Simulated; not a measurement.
## k-point convergence of GW for GeSO (1T monolayer (Janus))

Aim: the G0W0 gap of GeSO (1T monolayer (Janus)) on a series of meshes, at fixed bands and cutoff.

Calculated with an electronic-structure code; G0W0 on LDA, plane waves, PAW; PAW set soft_1.

Most raw output is cut from this account.

**1. Set-up**

The cell holds 3 atoms: 1 Ge, 1 O and 1 S. Cell: a = 3.124 Å, b = 3.124 Å, c = 27.900 Å, α = 90.0°, β = 90.0°, γ = 120.0°. Vacuum lies along c.

The structure was relaxed with LDA. The runs that relaxed it are not among those shown. The Coulomb interaction is cut off across the vacuum.

**2. The 3×3×1 mesh**

G0W0 replaces the xc potential by the self-energy, built once from these orbitals. Only a window of levels is corrected, while the sums run over the empty bands that the input names. This step takes PAW set soft_1 files.

Contents of input.yaml:

```yaml
crystal:
  lattice:
    - [3.1242280959, 0.0, 0.0]
    - [-1.5621140479, 2.7056608982, 0.0]
    - [0.0, 0.0, 27.9]
  atoms:
    - { symbol: Ge, position: [0.0, 0.0, 0.5092491062] }
    - { symbol: O, position: [0.3333333333, 0.6666666667, 0.5417298871] }
    - { symbol: S, position: [0.6666666667, 0.3333333333, 0.4582701129] }
  periodic: [true, true, false]
kpoints:
  mp_grid: { grid: [3, 3, 1] }
hamiltonian:
  xc: lda
  pseudopotentials: { kind: paw, paw: { folder: soft_1 }, xc_functional: pbe }
scf:
  occupations: { method: fixed }
gw:
  n_empty_bands: 212
  ecut_chi: 54.0
  qp_bands: [v2, c2]
  qp_kpoints: band_edges
  screening: { model: contour_deformation }
```

Command:

```bash
dft run input.yaml --threads 4 --pin off --max-ram 17510MiB --backend cpu --events-out ev --progress --plain --runs-dir out
```

Run time: 12 s. Hardware: 4 threads of Arm Neoverse V1, shared host; peak memory 1.2 GiB.

This step gave:

```yaml
bands_summed: 225
plane_waves_in_the_screening_matrix: 195
q_points_in_the_mesh: 9
g0w0_gap_on_the_mesh: 0.7107 eV
k_of_the_valence_top: 0, 0, 0
k_of_the_conduction_bottom: 0, 0, 0
starting_gap_on_the_mesh: 0.4168 eV
z_at_the_valence_top: 0.5319
z_at_the_conduction_bottom: 0.5615
least_direct_g0w0_gap_on_the_computed_points: 0.7107 eV
```

The gap on the mesh goes from 0.42 eV to 0.71 eV, a correction of +0.29 eV. The program marks an edge row as in doubt. Between the two edge states, bare exchange in place of the xc potential would open the gap by 7.18 eV, and correlation takes back 6.89 eV.

**3. The 6×6×1 mesh**

A second mesh at equal bands and cutoff isolates the sampling error.

Edit input.yaml of step 2 so:

```diff
@@ -11,3 +11,3 @@
 kpoints:
-  mp_grid: { grid: [3, 3, 1] }
+  mp_grid: { grid: [6, 6, 1] }
 hamiltonian:
```

The job ended after 43 s (4 threads; peak memory 1.5 GiB; 2.7 min of CPU time).

This step gave:

```
bands summed                                 : 225
plane waves in the screening matrix          : 195
q-points in the mesh                         : 36
G0W0 gap on the mesh                         : 1.870 eV
k of the valence top                         : 0, 0, 0
k of the conduction bottom                   : 0, 0, 0
starting gap on the mesh                     : 0.4532 eV
Z at the valence top                         : 0.6057
Z at the conduction bottom                   : 0.6272
least direct G0W0 gap on the computed points : 1.870 eV
```

Against the run with 3×3×1 mesh, 212 empty bands, screening to 54 eV, PAW set soft_1 files, the gap moves by +1.16 eV, while the start moved by +0.04 eV.

**4. The 9×9×1 mesh**

Edit input.yaml of step 3 so:

```diff
@@ -11,3 +11,3 @@
 kpoints:
-  mp_grid: { grid: [6, 6, 1] }
+  mp_grid: { grid: [9, 9, 1] }
 hamiltonian:
```

Run time: 2.2 min. Hardware: 4 threads; peak memory 1.5 GiB.

Numbers from this step:

```
bands summed                                 : 225
plane waves in the screening matrix          : 195
G0W0 gap on the mesh                         : 1.922 eV
k of the valence top                         : 0, 0, 0
k of the conduction bottom                   : 0, 0, 0
starting gap on the mesh                     : 0.4636 eV
least direct G0W0 gap on the computed points : 1.922 eV
```

Against the run with 6×6×1 mesh, 212 empty bands, screening to 54 eV, PAW set soft_1 files, the gap moves by +0.05 eV.

**5. The meshes together**

Times are wall times on 4 threads of Arm Neoverse V1, shared host, good to a factor of about two.

```tsv
mesh	points	irreducible	start (eV)	G0W0 (eV)	shift (eV)	mean of 1 + 4πα/V (set by the cell height)	time
3×3×1	9	3	0.417	0.711	+0.294	7.18	12 s
6×6×1	36	7	0.453	1.870	+1.417	3.10	43 s
9×9×1	81	12	0.464	1.922	+1.458	2.43	2.2 min
```

**6. Summary of results**

- 3×3×1: 0.711 eV (shift +0.294)
- 6×6×1: 1.870 eV (shift +1.417)
- 9×9×1: 1.922 eV (shift +1.458)
- settings: LDA start, 212 empty bands, 54 eV

**Reading.** The shift is +0.29 eV on 3×3×1 and +1.46 eV on 9×9×1; the last step moves it by +0.041 eV. The mean of 1 + 4πα/V (set by the cell height) ranges from 2.43 to 7.18 and ends at 2.43; the coarsest mesh overstates it. From 9 to 81 points the time grows 11-fold. Bands and cutoff are modest here, so the values stand off the basis limit. The mesh in the plane is coarse for a sheet; gap and any exciton binding can still move on denser ones. The many-body steps are scalar-relativistic: spin-orbit coupling is not in them. The program marks a band-edge row as in doubt, so the gap is less sure than its digits.

[Paths, hosts, dates, memory and timing lines, banners, echoed tables and standing remarks are left out of the program output.]

[Logs are printed without paths, hosts, clocks, repeated set-up lines and the standing remarks that a program may print on its own settings, such as how far it seeks lower states.]

[Runs of the session that timed out or met a known fault of the program may be left out.]

[Cells called generated may have been cut or substituted from an entry of the Crystallography Open Database or the Materials Project.]

[Hosts, paths, dates, database ids (printed as entryN), source tags and the programs' standing remarks are cut or masked in the printed files.]
